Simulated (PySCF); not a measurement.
Gas-phase reaction: ZrCl4.H2O + O → ZrOCl2 + H2O + 2 Cl

Energies from PySCF, thermal terms from the rigid-rotor harmonic-oscillator model, ideal gas at 1 bar. † marks an energy on the PBE0/def2-TZVP geometry and frequencies; other levels use their own. MP2 freezes the core. Open shells (unrestricted): O (multiplicity 3), Cl (multiplicity 2); the rest are closed-shell singlets. Spin-orbit splitting is ignored; it lowers the true energy and changes the entropy of O, Cl. B3LYP is the form with VWN-RPA correlation. Zr: scalar-relativistic def2 core potential, no spin-orbit coupling. Adducts (ZrCl4.H2O) have no counterpoise correction, and HF, PBE, BLYP, B3LYP and PBE0 lack dispersion. ZrCl4.H2O, ZrOCl2: computed as isolated molecules; such fragments, hydroxides, amides, oligomers or adducts are transient or little studied in the gas. MP2 isn't extrapolated to the basis-set limit.

```tsv
level	ΔH°(298 K), kJ
B3LYP/def2-TZVP†	285
MP2/def2-SVP†	…
MP2/def2-TZVPP†	…
PBE/def2-TZVP†	…
PBE0/def2-SVP†	359
PBE0/def2-TZVP	…
r2SCAN/def2-TZVP†	333
LDA/def2-TZVP†	338
ωB97M-V/def2-TZVP†	336
```

Question: Some entries are withheld; supply them.

Answer: 
- MP2/def2-SVP†, ΔH°(298 K), kJ: 303
- MP2/def2-TZVPP†, ΔH°(298 K), kJ: 290
- PBE/def2-TZVP†, ΔH°(298 K), kJ: 281
- PBE0/def2-TZVP, ΔH°(298 K), kJ: 321
